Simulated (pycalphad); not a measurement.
Computed with pycalphad from the COST 507 light-alloy database (1999), at 1 atm. The database dates from 1999; later assessments differ in places, in temperatures and in the compounds included.

## Mg-18.52Zn-1.078Cu (wt.%): equilibrium cooling sequence

```csv
T (°C),phases above,phases below
580.6,LIQUID,HCP_A3 + LIQUID
398.3,HCP_A3 + LIQUID,HCP_A3 + LAVES_C36 + LIQUID
367.9,HCP_A3 + LAVES_C36 + LIQUID,HCP_A3 + LIQUID + MGZN
358.5,HCP_A3 + LIQUID + MGZN,HCP_A3 + MGZN
```

Changes were sought between steps of 20 K, so a narrower field can be missed.

Database names, with the compositions (at.%) that they take in these runs: LAVES_C36: Zn 51-53 Mg 34 Cu 13-16; MGZN: Zn 48 Mg 48 Cu 3. HCP_A3 is hcp.
